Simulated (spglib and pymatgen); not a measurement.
## CdAg₃ structure problem

```
CELL_PARAMETERS angstrom
     -2.07683     2.07683     4.17407
      2.07683    -2.07683     4.17407
      2.07683     2.07683    -4.17407
ATOMIC_POSITIONS crystal
  Cd 0.00000 0.00000 0.00000
  Ag 0.75000 0.25000 0.50000
  Ag 0.25000 0.75000 0.50000
  Ag 0.50000 0.50000 0.00000
```

**Question.** Give the reciprocal lattice vectors (with 2π) and the volume of the Brillouin zone.

**Answer.** rows in 1/Å:
```
0.0000  1.5127  0.7526
1.5127  0.0000  0.7526
1.5127  1.5127  0.0000
```

Zone volume 3.444 Å⁻³.

**Question.** How many irreducible k-points remain of a Γ-centred 12×12×12 mesh, with time reversal?

**Answer.** 163 of 1728.

The structure is the DFT-relaxed one (GGA, GGA+U or r2SCAN) of Materials Project entry mp-1183647. Analysis: spglib and pymatgen, 0.01 Å.
